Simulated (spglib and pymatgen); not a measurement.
An unreduced description of a crystal follows.

```cif
data_CoFe3Nd2Si4
_chemical_formula_sum 'Co1 Fe3 Nd2 Si4'
_space_group_name_H-M_alt 'P 1'
_space_group_IT_number 1
_cell_length_a 3.99548
_cell_length_b 10.55571
_cell_length_c 3.99548
_cell_angle_alpha 90.000
_cell_angle_beta 90.000
_cell_angle_gamma 67.758
loop_
_space_group_symop_operation_xyz
  'x, y, z'
loop_
_atom_site_label
_atom_site_type_symbol
_atom_site_fract_x
_atom_site_fract_y
_atom_site_fract_z
_atom_site_occupancy
Co1 Co 0.15980 0.57842 0.94159 1
Fe1 Fe 0.65980 0.57842 0.44159 1
Fe2 Fe 0.65980 0.07842 0.94159 1
Fe3 Fe 0.15980 0.07842 0.44159 1
Nd1 Nd 0.40928 0.82894 0.94159 1
Nd2 Nd 0.41032 0.32790 0.44159 1
Si1 Si 0.04799 0.19023 0.94159 1
Si2 Si 0.04641 0.69181 0.44159 1
Si3 Si 0.77319 0.46503 0.94159 1
Si4 Si 0.77161 0.96661 0.44159 1
```

Problem. Determine the space group and list the independent atoms.

Solution. Tetragonal, point group -42m, Pearson symbol tP10; the primitive cell holds 10 atoms. Sites, in one of the equivalent choices of origin:

Space group P-4m2 (No. 115); a = b = 3.9955 Å, c = 9.7703 Å, α = β = γ = 90.00°

```json
[
 {"atom": "Nd", "site": "2g", "symmetry": "2mm.", "x": "0.0000", "y": "0.5000", "z": "0.2505"},
 {"atom": "Fe", "site": "1d", "symmetry": "-4m2", "x": "0.0000", "y": "0.0000", "z": "0.5000"},
 {"atom": "Fe", "site": "1a", "symmetry": "-4m2", "x": "0.0000", "y": "0.0000", "z": "0.0000"},
 {"atom": "Fe", "site": "1c", "symmetry": "-4m2", "x": "0.5000", "y": "0.5000", "z": "0.5000"},
 {"atom": "Co", "site": "1b", "symmetry": "-4m2", "x": "0.5000", "y": "0.5000", "z": "0.0000"},
 {"atom": "Si", "site": "2g", "symmetry": "2mm.", "x": "0.5000", "y": "0.0000", "z": "0.1134"},
 {"atom": "Si", "site": "2g", "symmetry": "2mm.", "x": "0.5000", "y": "0.0000", "z": "0.3882"}
]
```

Structure: Materials Project mp-1220405, relaxed with DFT. By spglib and pymatgen, symprec 0.01 Å.
